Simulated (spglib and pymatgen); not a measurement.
Simulated powder pattern, Fe Kα, λ = 1.93735 Å (kinematic, ideal powder, no thermal factors, no anomalous dispersion; the 14 strongest lines at most, above 1 %, up to 2θ = 90°):

```tsv
2θ (°)	I/Imax (%)
22.04	2.9
25.50	2.1
36.37	100
42.94	5.7
44.95	5.6
52.39	38
57.50	4.9
65.45	35
69.97	1.6
77.25	22
88.52	20
```

Problem. To which candidate does the pattern belong?
(A) Rb2AgRhF6, Fm-3m (No. 225), a = b = c = 8.8445 Å, α = β = γ = 90.00°
(B) Rb2YAgF6, Fm-3m (No. 225), a = b = c = 9.0865 Å, α = β = γ = 90.00°
(C) Rb2CrAgF6, Fm-3m (No. 225), a = b = c = 8.7782 Å, α = β = γ = 90.00°
(D) Rb2AgPdF6, Fm-3m (No. 225), a = b = c = 8.6652 Å, α = β = γ = 90.00°

Solution. C, Rb2CrAgF6, Fm-3m (No. 225), a = b = c = 8.7782 Å, α = β = γ = 90.00°

Other candidates: Rb2AgRhF6, DFT-relaxed, Materials Project mp-1110602; Rb2YAgF6, DFT-relaxed, Materials Project mp-1110786; Rb2AgPdF6, DFT-relaxed, Materials Project mp-1110603.

Structure: Materials Project mp-1110610, relaxed with DFT. (spglib and pymatgen; tolerance 0.01 Å.)
